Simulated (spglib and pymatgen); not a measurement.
**LaP₂ structure problem**

The cell below is in an arbitrary setting: basis, origin, orientation and order of atoms are not standard.

```yaml
crystal:
  lattice:
    - [6.35068, 0.00000, 6.31098]
    - [12.58797, 0.00000, 0.00000]
    - [6.29398, 7.00942, 0.00000]
  atoms:
    - { symbol: La, position: [0.28225, 0.59106, 0.81231] }
    - { symbol: La, position: [0.53475, 0.24856, 0.34431] }
    - { symbol: La, position: [0.12315, 0.05156, 0.35391] }
    - { symbol: La, position: [0.62315, 0.63716, 0.18271] }
    - { symbol: La, position: [0.47695, 0.15636, 0.88411] }
    - { symbol: La, position: [0.97695, 0.27216, 0.65251] }
    - { symbol: La, position: [0.78225, 0.63506, 0.72431] }
    - { symbol: La, position: [0.03475, 0.82456, 0.19231] }
    - { symbol: P, position: [0.22805, 0.88706, 0.75751] }
    - { symbol: P, position: [0.72805, 0.87626, 0.77911] }
    - { symbol: P, position: [0.42995, 0.62736, 0.00631] }
    - { symbol: P, position: [0.07955, 0.46316, 0.19831] }
    - { symbol: P, position: [0.17905, 0.44616, 0.53391] }
    - { symbol: P, position: [0.38805, 0.00986, 0.52671] }
    - { symbol: P, position: [0.92995, 0.86536, 0.53031] }
    - { symbol: P, position: [0.67905, 0.21176, 0.00271] }
    - { symbol: P, position: [0.71545, 0.28056, 0.50991] }
    - { symbol: P, position: [0.87925, 0.24866, 0.01291] }
    - { symbol: P, position: [0.57355, 0.66816, 0.49791] }
    - { symbol: P, position: [0.07355, 0.39776, 0.03871] }
    - { symbol: P, position: [0.21545, 0.02216, 0.02671] }
    - { symbol: P, position: [0.88805, 0.76826, 0.00991] }
    - { symbol: P, position: [0.37925, 0.49326, 0.52371] }
    - { symbol: P, position: [0.57955, 0.89316, 0.33831] }
```

Reduce this cell to its standard setting and name the space group.

Monoclinic, point group m, Pearson symbol mS48; the primitive cell holds 24 atoms. Sites, in one of the equivalent choices of origin:

Space group Cc (No. 9); a = 12.5880 Å, b = 14.0189 Å, c = 8.8731 Å, α = 90.00°, β = 134.66°, γ = 90.00°

```tsv
atom	site	symmetry	x	y	z
La	4a	1	0.3707	0.0380	0.4429
La	4a	1	0.2508	0.6921	0.0007
La	4a	1	0.4745	0.4572	0.3545
La	4a	1	0.0467	0.7280	0.1954
P	4a	1	0.3355	0.6148	0.4041
P	4a	1	0.1843	0.5350	0.3981
P	4a	1	0.1649	0.3708	0.0896
P	4a	1	0.3323	0.2554	0.2496
P	4a	1	0.4340	0.1328	0.7986
P	4a	1	0.1918	0.1277	0.5984
P	4a	1	0.0752	0.1208	0.2622
P	4a	1	0.2657	0.1310	0.0477
```

The structure is the DFT-relaxed one (GGA, GGA+U or r2SCAN) of Materials Project entry mp-2804. Worked out with spglib and pymatgen to 0.01 Å.
